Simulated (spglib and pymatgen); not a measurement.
A powder of TbOF is trigonal.

Simulated powder pattern, Fe Kα, λ = 1.93735 Å (kinematic, ideal powder, no thermal factors, no anomalous dispersion; the 18 strongest lines at most, above 1 %, up to 2θ = 90°):

```json
[
 {"2θ (°)": "17.62", "I/Imax (%)": "3.2"},
 {"2θ (°)": "35.67", "I/Imax (%)": "31"},
 {"2θ (°)": "36.21", "I/Imax (%)": "100"},
 {"2θ (°)": "41.90", "I/Imax (%)": "38"},
 {"2θ (°)": "45.78", "I/Imax (%)": "3.4"},
 {"2θ (°)": "54.70", "I/Imax (%)": "2.6"},
 {"2θ (°)": "55.08", "I/Imax (%)": "5.3"},
 {"2θ (°)": "60.38", "I/Imax (%)": "31"},
 {"2θ (°)": "61.11", "I/Imax (%)": "35"},
 {"2θ (°)": "72.15", "I/Imax (%)": "12"},
 {"2θ (°)": "72.81", "I/Imax (%)": "26"},
 {"2θ (°)": "73.14", "I/Imax (%)": "14"},
 {"2θ (°)": "75.55", "I/Imax (%)": "1.7"},
 {"2θ (°)": "76.85", "I/Imax (%)": "8.0"},
 {"2θ (°)": "78.63", "I/Imax (%)": "3.0"},
 {"2θ (°)": "86.50", "I/Imax (%)": "4.5"},
 {"2θ (°)": "86.82", "I/Imax (%)": "1.6"}
]
```

**Question.** Assign Miller indices and find the cell.

**Answer.** Centring R, a = b = 3.811 Å, c = 18.977 Å, α = β = 90.00°, γ = 120.00°. Lines: 17.62° (0003), 35.67° (0006), 36.21° (0 1 -1 2), 41.90° (1 0 -1 4), 45.78° (0 1 -1 5), 54.70° (0009), 55.08° (1 0 -1 7), 60.38° (0 1 -1 8), 61.11° (1 1 -2 0), 72.15° (1 0 -1 10), 72.81° (1 1 -2 6), 73.14° (2 0 -2 2), 75.55° (0 0 0 12), 76.85° (0 2 -2 4), 78.63° (0 1 -1 11), 86.50° (1 1 -2 9), 86.82° (0 2 -2 7). The structure behind the pattern has space group R-3m, hexagonal axes (No. 166); the lines alone need not fix it.

Coordinates from mp-14093 of the Materials Project (computed, not measured). Analysis: spglib and pymatgen, 0.01 Å.
